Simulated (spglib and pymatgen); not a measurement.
Consider the following.

```
CELL_PARAMETERS angstrom
      4.93267     0.00000     0.00000
     -2.46634     4.27182     0.00000
      0.00000     0.00000     6.93570
ATOMIC_POSITIONS crystal
  Lu 0.00000 0.00000 0.00000
  Lu 0.00000 0.00000 0.50000
  Ni 0.33333 0.66667 0.00000
  Ni 0.66667 0.33333 0.00000
  Ni 0.50000 0.00000 0.70716
  Ni 0.50000 0.00000 0.29284
  Ni 0.50000 0.50000 0.70716
  Ni 0.50000 0.50000 0.29284
  Ni 0.00000 0.50000 0.70716
  Ni 0.00000 0.50000 0.29284
  B  0.33333 0.66667 0.50000
  B  0.66667 0.33333 0.50000
```

**Question.** What is the symmetry of this crystal? Give space group, standard cell and sites.

**Answer.** Hexagonal, point group 6/mmm, Pearson symbol hP12; the primitive cell holds 12 atoms. Sites, in one of the equivalent choices of origin:

Space group P6/mmm (No. 191); a = b = 4.933 Å, c = 6.936 Å, α = β = 90.00°, γ = 120.00°

```json
[
 {"atom": "Lu", "site": "1a", "symmetry": "6/mmm", "x": "0.0000", "y": "0.0000", "z": "0.0000"},
 {"atom": "Lu", "site": "1b", "symmetry": "6/mmm", "x": "0.0000", "y": "0.0000", "z": "0.5000"},
 {"atom": "Ni", "site": "2c", "symmetry": "-6m2", "x": "0.3333", "y": "0.6667", "z": "0.0000"},
 {"atom": "Ni", "site": "6i", "symmetry": "2mm", "x": "0.5000", "y": "0.5000", "z": "0.2928"},
 {"atom": "B", "site": "2d", "symmetry": "-6m2", "x": "0.3333", "y": "0.6667", "z": "0.5000"}
]
```

Structure: Materials Project mp-1101842, relaxed with DFT. By spglib and pymatgen, symprec 0.01 Å.
